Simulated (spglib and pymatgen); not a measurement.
Space group I4/mmm (No. 139); a = 4.390 Å, b = 4.390 Å, c = 10.104 Å, α = 90.00°, β = 90.00°, γ = 90.00°

| atom | site | symmetry | x | y | z |
|---|---|---|---|---|---|
| La | 2a | 4/mmm | 0.0000 | 0.0000 | 0.0000 |
| Ge | 4e | 4mm | 0.0000 | 0.0000 | 0.3759 |
| Pd | 4d | -4m2 | 0.0000 | 0.5000 | 0.2500 |

Problem. What layers does a cut along (110) meet, and what is the surface unit cell?

Solution. Surface mesh 5.929 Å × 5.929 Å, angle 116.9°, area 31.36 Å². The stacking repeats (up to a lateral shift) every 3.104 Å. Layers (atoms within 0.1 Å grouped), per mesh:

```json
[
 {"layer": "1", "height (Å)": "0.00", "atoms": "Pd2", "gap to next (Å)": "1.55"},
 {"layer": "2", "height (Å)": "1.55", "atoms": "Ge2 La", "gap to next (Å)": "1.55"}
]
```

Coordinates from mp-21033 of the Materials Project (computed, not measured). Analysis: spglib and pymatgen, 0.01 Å.
